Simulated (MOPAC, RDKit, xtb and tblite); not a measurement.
Internal rotation in SMILES c1cccc2c1cccc2-c1c(C)ccs1 (C15H12S). Scanned: dihedral S5–C6–C7–C8; all other coordinates were relaxed at GFN2-xTB. Points at φ and −φ are mirror images. Heavy atoms are numbered in the order of the SMILES Cc1ccsc1-c1cccc2ccccc12, hydrogens after them in the order of the atoms that carry them; the mirror image has the same energies with the sign of each dihedral reversed. Each profile is relative to its own lowest point.

| φ / ° | A | B | C |
|---|---|---|---|
| -165 | 6.4 | 7.6 | 20.8 |
| -150 | 2.9 | 4.1 | 12.6 |
| -135 | 0.8 | 1.7 | 6.4 |
| -120 | 0.3 | 0.8 | 2.6 |
| -105 | 0.6 | 0.4 | 0.7 |
| -90 | 0.8 | 0.0 | 0.0 |
| -75 | 0.4 | 0.0 | 0.1 |
| -60 | 0.0 | 0.4 | 1.1 |
| -45 | 0.2 | 1.6 | 4.0 |
| -30 | 1.7 | 4.0 | 9.3 |
| -15 | 4.5 | 7.9 | 16.7 |
| 0 | 8.8 | 13.0 | 25.3 |
| 15 | 4.5 | 7.9 | 16.7 |
| 30 | 1.7 | 4.0 | 9.3 |
| 45 | 0.2 | 1.6 | 4.0 |
| 60 | 0.0 | 0.4 | 1.1 |
| 75 | 0.4 | 0.0 | 0.1 |
| 90 | 0.8 | 0.0 | 0.0 |
| 105 | 0.6 | 0.4 | 0.7 |
| 120 | 0.3 | 0.8 | 2.6 |
| 135 | 0.8 | 1.7 | 6.4 |
| 150 | 2.9 | 4.1 | 12.6 |
| 165 | 6.4 | 7.6 | 20.8 |
| 180 | 9.1 | 10.0 | 26.8 |

Energies in kcal/mol.

Problem. Assign the columns to these levels of theory: GFN2-xTB (xtb and tblite); MMFF94 // GFN2-xTB in RDKit 2026.03.6; PM3, restricted, heats of formation // GFN2-xTB run with MOPAC.

Solution. A is GFN2-xTB; B is PM3; C is MMFF94.
